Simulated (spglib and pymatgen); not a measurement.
Total pair distribution g(r) of the ideal crystal, all pairs weighted alike, broadened by a Gaussian of σ = 0.08 Å:

| r (Å) | g(r) |
|---|---|
| 1.6 | 0.00 |
| 1.7 | 0.03 |
| 1.8 | 0.48 |
| 1.9 | 1.65 |
| 2.0 | 1.64 |
| 2.1 | 1.56 |
| 2.2 | 0.80 |
| 2.3 | 0.10 |
| 2.4 | 0.00 |
| 2.5 | 0.03 |
| 2.6 | 0.47 |
| 2.7 | 1.97 |
| 2.8 | 3.48 |
| 2.9 | 3.67 |
| 3.0 | 2.14 |
| 3.1 | 0.63 |
| 3.2 | 0.05 |
| 3.3 | 0.05 |
| 3.4 | 0.56 |
| 3.5 | 1.37 |
| 3.6 | 0.70 |
| 3.7 | 0.10 |
| 3.8 | 0.17 |
| 3.9 | 0.44 |
| 4.0 | 1.29 |
| 4.1 | 1.34 |
| 4.2 | 0.45 |
| 4.3 | 0.23 |
| 4.4 | 0.82 |
| 4.5 | 2.05 |
| 4.6 | 1.63 |
| 4.7 | 0.46 |
| 4.8 | 0.87 |
| 4.9 | 2.76 |
| 5.0 | 3.14 |
| 5.1 | 1.27 |
| 5.2 | 0.16 |
| 5.3 | 0.01 |
| 5.4 | 0.00 |
| 5.5 | 0.03 |
| 5.6 | 0.50 |
| 5.7 | 1.79 |
| 5.8 | 1.35 |
| 5.9 | 0.45 |
| 6.0 | 1.03 |

Question: Pick the candidate that matches the pair distribution.
(A) K2LiGaF6, Fm-3m (No. 225), a = b = c = 8.1084 Å, α = β = γ = 90.00°
(B) KTl2GaF6, Fm-3m (No. 225), a = b = c = 8.9467 Å, α = β = γ = 90.00°
(C) K2LiScF6, Fm-3m (No. 225), a = b = c = 8.2896 Å, α = β = γ = 90.00°
(D) K2LiRhF6, Fm-3m (No. 225), a = b = c = 8.0118 Å, α = β = γ = 90.00°

Answer: A, K2LiGaF6, Fm-3m (No. 225), a = b = c = 8.1084 Å, α = β = γ = 90.00°

Other candidates: K2LiRhF6, DFT-relaxed, Materials Project mp-1111665; K2LiScF6, DFT-relaxed, Materials Project mp-1111110; KTl2GaF6, DFT-relaxed, Materials Project mp-1206641.

Coordinates from mp-1111112 of the Materials Project (computed, not measured). (spglib and pymatgen; tolerance 0.01 Å.)
